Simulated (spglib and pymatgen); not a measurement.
**Li2(TaS2)3 structure problem**

```
CELL_PARAMETERS angstrom
      5.79708     0.00000     0.00000
     -2.89854     5.02042     0.00000
      0.00000     0.00000    12.90167
ATOMIC_POSITIONS crystal
  Li 0.00000 0.00000 0.75000
  Li 0.00000 0.00000 0.25000
  Li 0.66667 0.33333 0.75000
  Li 0.33333 0.66667 0.25000
  Ta 0.00000 0.00000 0.50000
  Ta 0.00000 0.00000 0.00000
  Ta 0.66667 0.33333 0.00077
  Ta 0.33333 0.66667 0.50077
  Ta 0.66667 0.33333 0.49923
  Ta 0.33333 0.66667 0.99923
  S  0.33406 0.33370 0.37945
  S  0.00036 0.33406 0.87945
  S  0.66630 0.00036 0.37945
  S  0.66594 0.66630 0.87945
  S  0.99964 0.66594 0.37945
  S  0.33370 0.99964 0.87945
  S  0.66630 0.66594 0.12055
  S  0.66594 0.99964 0.62055
  S  0.99964 0.33370 0.12055
  S  0.33370 0.33406 0.62055
  S  0.33406 0.00036 0.12055
  S  0.00036 0.66630 0.62055
```

Task: Give the reciprocal lattice vectors (with 2π) and the volume of the Brillouin zone.

Result: rows in 1/Å:
```
1.0839  0.6258  0.0000
0.0000  1.2515  0.0000
0.0000  0.0000  0.4870
```

Zone volume 0.6606 Å⁻³.

Task: Reduce the Γ-centred 6×6×2 Monkhorst–Pack mesh by symmetry and time reversal: how many points are left?

Result: 14 of 72.

Structure: Materials Project mp-755664, relaxed with DFT. Worked out with spglib and pymatgen to 0.01 Å.
